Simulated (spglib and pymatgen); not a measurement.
Space group P6₃/mcm (No. 193); a = 8.8299 Å, b = 8.8299 Å, c = 6.4729 Å, α = 90.00°, β = 90.00°, γ = 120.00°

```tsv
atom	site	symmetry	x	y	z
Ce	4d	3.2	0.3333	0.6667	0.0000
Ce	6g	m2m	0.2251	0.2251	0.2500
Ge	6g	m2m	0.6018	0.6018	0.2500
C	2b	-3.m	0.0000	0.0000	0.0000
```

**Question.** List all atoms of the conventional cell.

**Answer.** 18 atoms, in fractional coordinates:

```
atom       x       y       z
----  ------  ------  ------
Ce    0.3333  0.6667  0.0000
Ce    0.3333  0.6667  0.5000
Ce    0.6667  0.3333  0.0000
Ce    0.6667  0.3333  0.5000
Ce    0.0000  0.2251  0.7500
Ce    0.0000  0.7749  0.2500
Ce    0.2251  0.0000  0.7500
Ce    0.2251  0.2251  0.2500
Ce    0.7749  0.0000  0.2500
Ce    0.7749  0.7749  0.7500
Ge    0.0000  0.3982  0.2500
Ge    0.0000  0.6018  0.7500
Ge    0.3982  0.0000  0.2500
Ge    0.3982  0.3982  0.7500
Ge    0.6018  0.0000  0.7500
Ge    0.6018  0.6018  0.2500
C     0.0000  0.0000  0.0000
C     0.0000  0.0000  0.5000
```

Structure: Materials Project mp-1189506, relaxed with DFT. (spglib and pymatgen; tolerance 0.01 Å.)
